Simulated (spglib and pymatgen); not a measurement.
Ta4Ni2N: cubic, a = 11.6174 Å, b = 11.6174 Å, c = 11.6174 Å, α = 90.00°, β = 90.00°, γ = 90.00°.

Problem. Give the spacings of the planes (-1 -2 3) and (-1 3 -2) and the angle between them.

Solution. d(-1 -2 3) = 3.105 Å, d(-1 3 -2) = 3.105 Å, angle between normals 141.8°; both lie in the zone [-1 -1 -1].

Problem. Compute d for (1 1 -1) and (-1 1 1) and their interplanar angle.

Solution. d(1 1 -1) = 6.707 Å, d(-1 1 1) = 6.707 Å, angle between normals 109.5°; both lie in the zone [101].

Problem. Give the spacings of the planes (-2 3 1) and (-1 -1 2) and the angle between them.

Solution. d(-2 3 1) = 3.105 Å, d(-1 -1 2) = 4.743 Å, angle between normals 83.7°; both lie in the zone [735].

Coordinates from mp-1192944 of the Materials Project (computed, not measured). (spglib and pymatgen; tolerance 0.01 Å.)
